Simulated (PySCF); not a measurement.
Gas-phase reaction: 2 C3H6 (cyclic) + 6 H = 3 C2H6

Computed with PySCF and rigid-rotor harmonic-oscillator thermochemistry at 1 bar. The comparison is the NASA 1993 polynomial table, which mixes measured and estimated data. † marks an energy on the PBE0/def2-TZVP geometry and frequencies. MP2 freezes the core. Open shells (unrestricted): H (multiplicity 2); the rest are closed-shell singlets. MP2 isn't extrapolated to the basis-set limit; its ΔH°(298 K) is -1531.5 kJ in def2-SVP and -1580.8 kJ in def2-TZVPP. The harmonic model lacks anharmonicity and excited electronic states, which grow with temperature; levels with a mode under 35 cm⁻¹ are left out. Internal rotation in C2H6 is treated as a harmonic vibration of one conformer, which makes the entropy rough.

ΔH° and ΔS° at 298 K: table -1666 kJ, -476 J/K; BLYP/def2-TZVP† -1656 kJ, -479 J/K; MP2/def2-SVP† -1531 kJ, -479 J/K; MP2/def2-TZVPP† -1581 kJ, -479 J/K.

### Question
With the heat capacities included, give log10 K at 500, 600, 1400, 2000, 2500 K for each.

### Answer
```tsv
T (K)	table	BLYP/def2-TZVP†	MP2/def2-SVP†	MP2/def2-TZVPP†
500	148.7	147.5	134.5	139.6
600	119.4	118.3	107.5	111.8
1400	34.4	33.9	29.2	31.1
2000	15.0	14.6	11.3	12.6
2500	5.8	5.6	3.0	4.0
```
Ten kJ in ΔG° is worth 1.04 decades in K at 500 K and 0.21 at 2500 K. Holding ΔH° and ΔS° at their 298 K values would give 10.0 (table), 9.6 (BLYP/def2-TZVP†), 7.0 (MP2/def2-SVP†) at 2500 K.
